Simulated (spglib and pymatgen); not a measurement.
Space group P6₃ (No. 173); a = b = 9.5472 Å, c = 6.1624 Å, α = β = 90.00°, γ = 120.00°

```csv
atom,site,symmetry,x,y,z
Dy,6c,1,0.3749,0.1562,0.3211
Ga,2b,3..,0.3333,0.6667,0.3920
Ni,2a,3..,0.0000,0.0000,0.4975
S,6c,1,0.5657,0.0857,0.0524
S,2b,3..,0.3333,0.6667,0.0263
S,6c,1,0.1311,0.2318,0.2323
```

The cell is strained by +3 % along [110]; perpendicular directions and fractional coordinates are kept.

What space group results, and how do the sites split?

Monoclinic, point group 2 (order 2, from 6), Pearson symbol mP24. Sites in one of the equivalent settings:

Space group P2₁ (No. 4); a = c = 9.6196 Å, b = 6.1624 Å, α = γ = 90.00°, β = 118.52°

```tsv
atom	site	symmetry	x	y	z
Dy	2a	1	0.2188	0.1789	0.3749
Dy	2a	1	0.1562	0.1789	0.7812
Dy	2a	1	0.3749	0.6789	0.1562
Ga	2a	1	0.6667	0.1080	0.3333
Ni	2a	1	0.0000	0.0025	0.0000
S	2a	1	0.0857	0.4476	0.5200
S	2a	1	0.5657	0.9476	0.0857
S	2a	1	0.4800	0.4476	0.5657
S	2a	1	0.6667	0.4737	0.3333
S	2a	1	0.2318	0.2677	0.1007
S	2a	1	0.1311	0.7677	0.2318
S	2a	1	0.8993	0.2677	0.1311
```

Structure: Materials Project mp-1191163, relaxed with DFT. (spglib and pymatgen; tolerance 0.01 Å.)
